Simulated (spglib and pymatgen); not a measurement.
## SnGeSe2 in Pmc2₁

Space group Pmc2₁ (No. 26); a = 3.9596 Å, b = 4.6770 Å, c = 11.3708 Å, α = 90.00°, β = 90.00°, γ = 90.00°

| atom | site | symmetry | x | y | z |
|---|---|---|---|---|---|
| Sn | 2b | m.. | 0.5000 | 0.3660 | 0.3834 |
| Ge | 2a | m.. | 0.0000 | 0.1229 | 0.6275 |
| Se | 2a | m.. | 0.0000 | 0.2359 | 0.8456 |
| Se | 2b | m.. | 0.5000 | 0.2336 | 0.1436 |

Task: What layers does a cut along (001) meet, and what is the surface unit cell?

Result: Surface mesh 3.960 Å × 4.677 Å, angle 90.0°, area 18.52 Å². The stacking repeats (up to a lateral shift) every 11.371 Å. Layers (atoms within 0.1 Å grouped), per mesh:

| layer | height (Å) | atoms | gap to next (Å) |
|---|---|---|---|
| 1 | 0.00 | Ge | 0.18 |
| 2 | 0.18 | Se | 2.30 |
| 3 | 2.48 | Se | 0.43 |
| 4 | 2.91 | Sn | 2.78 |
| 5 | 5.69 | Ge | 0.18 |
| 6 | 5.87 | Se | 2.30 |
| 7 | 8.17 | Se | 0.43 |
| 8 | 8.60 | Sn | 2.78 |

The structure is the DFT-relaxed one (GGA, GGA+U or r2SCAN) of Materials Project entry mp-1218835. (spglib and pymatgen; tolerance 0.01 Å.)
